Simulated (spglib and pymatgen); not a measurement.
An unreduced description of a crystal follows.

```cif
data_S12Ta24
_chemical_formula_sum 'S12 Ta24'
_space_group_name_H-M_alt 'P 1'
_space_group_IT_number 1
_cell_length_a 9.28591
_cell_length_b 15.26698
_cell_length_c 5.62045
_cell_angle_alpha 90.000
_cell_angle_beta 52.752
_cell_angle_gamma 90.000
loop_
_space_group_symop_operation_xyz
  'x, y, z'
loop_
_atom_site_label
_atom_site_type_symbol
_atom_site_fract_x
_atom_site_fract_y
_atom_site_fract_z
_atom_site_occupancy
S1 S 0.36930 0.76993 0.61205 1
S2 S 0.96013 0.86825 0.03826 1
S3 S 0.96013 0.36825 0.03826 1
S4 S 0.36930 0.46657 0.61205 1
S5 S 0.19398 0.76993 0.28737 1
S6 S 0.19398 0.46657 0.28737 1
S7 S 0.36930 0.96657 0.64613 1
S8 S 0.60315 0.36825 0.89524 1
S9 S 0.19398 0.96657 0.32145 1
S10 S 0.36930 0.26993 0.64613 1
S11 S 0.19398 0.26993 0.32145 1
S12 S 0.60315 0.86825 0.89524 1
Ta1 Ta 0.87676 0.45911 0.47589 1
Ta2 Ta 0.87676 0.27739 0.76737 1
Ta3 Ta 0.77243 0.61825 0.84293 1
Ta4 Ta 0.49945 0.52292 0.85271 1
Ta5 Ta 0.06383 0.52292 0.78833 1
Ta6 Ta 0.13115 0.11825 0.48918 1
Ta7 Ta 0.79085 0.61825 0.32451 1
Ta8 Ta 0.77243 0.11825 0.60899 1
Ta9 Ta 0.68652 0.95911 0.45761 1
Ta10 Ta 0.87676 0.77739 0.47589 1
Ta11 Ta 0.06383 0.21358 0.08079 1
Ta12 Ta 0.87676 0.95911 0.76737 1
Ta13 Ta 0.49945 0.21358 0.14517 1
Ta14 Ta 0.68652 0.45911 0.16613 1
Ta15 Ta 0.68652 0.77739 0.16613 1
Ta16 Ta 0.49945 0.02292 0.14517 1
Ta17 Ta 0.06383 0.02292 0.08079 1
Ta18 Ta 0.43213 0.61825 0.44432 1
Ta19 Ta 0.79085 0.11825 0.09057 1
Ta20 Ta 0.43213 0.11825 0.68820 1
Ta21 Ta 0.68652 0.27739 0.45761 1
Ta22 Ta 0.49945 0.71358 0.85271 1
Ta23 Ta 0.06383 0.71358 0.78833 1
Ta24 Ta 0.13115 0.61825 0.24530 1
```

Task: Reduce this cell to its standard setting and name the space group.

Result: Orthorhombic, point group mmm, Pearson symbol oP36; the primitive cell holds 36 atoms. Sites, in one of the equivalent choices of origin:

Space group Pbcm (No. 57); a = 7.392 Å, b = 5.620 Å, c = 15.267 Å, α = β = γ = 90.00°

| atom | site | symmetry | x | y | z |
|---|---|---|---|---|---|
| Ta | 4d | ..m | 0.0092 | 0.3670 | 0.2500 |
| Ta | 8e | 1 | 0.0951 | 0.6043 | 0.0909 |
| Ta | 8e | 1 | 0.2822 | 0.1038 | 0.1547 |
| Ta | 4d | ..m | 0.6505 | 0.1281 | 0.2500 |
| S | 8e | 1 | 0.5877 | 0.2330 | 0.0983 |
| S | 4c | 2.. | 0.1785 | 0.2500 | 0.0000 |

The structure is the DFT-relaxed one (GGA, GGA+U or r2SCAN) of Materials Project entry mp-555935. By spglib and pymatgen, symprec 0.01 Å.
